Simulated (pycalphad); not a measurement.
Computed with pycalphad from the COST 507 light-alloy database (1999), at 1 atm. These are 1990s assessments: newer ones move some temperatures and phases. Diffusion is slow at the low end, where real alloys seldom reach equilibrium.

Molar enthalpy of Ce-4.96Al (at.%) in equilibrium (SER reference):

```csv
T (°C),H (kJ/mol),phases
927,32.63,liquid
887,31.12,liquid
847,29.61,liquid
807,28.10,liquid
767,26.59,liquid
727,25.08,liquid
687,20.49,liquid + fcc
647,17.64,fcc + liquid
607,15.54,fcc + liquid
567,11.82,fcc + AL_CEND3H
527,10.44,fcc + AL_CEND3H
487,9.08,fcc + AL_CEND3H
447,7.75,fcc + AL_CEND3H
407,6.45,fcc + AL_CEND3H
367,5.17,fcc + AL_CEND3H
327,3.91,fcc + AL_CEND3H
287,2.68,fcc + AL_CEND3H
247,1.28,fcc + AL_CEND3L
207,0.10,fcc + AL_CEND3L
167,-1.06,fcc + AL_CEND3L
127,-2.20,fcc + AL_CEND3L
```

Cooling from 727 °C to 567 °C, across the freezing range, releases 13.3 kJ/mol, or 98.6 J/g. The slope is 38 J/(mol K) in the liquid and 35 J/(mol K) just below the solidus, where it includes any heat of precipitation. Liquidus 720 °C, solidus 584 °C. Changes were sought between steps of 40 K, so a narrower field can be missed.

Database names, with the compositions (at.%) that they take in these runs: AL_CEND3H: Ce 75 Al 25; AL_CEND3L: Ce 75 Al 25.
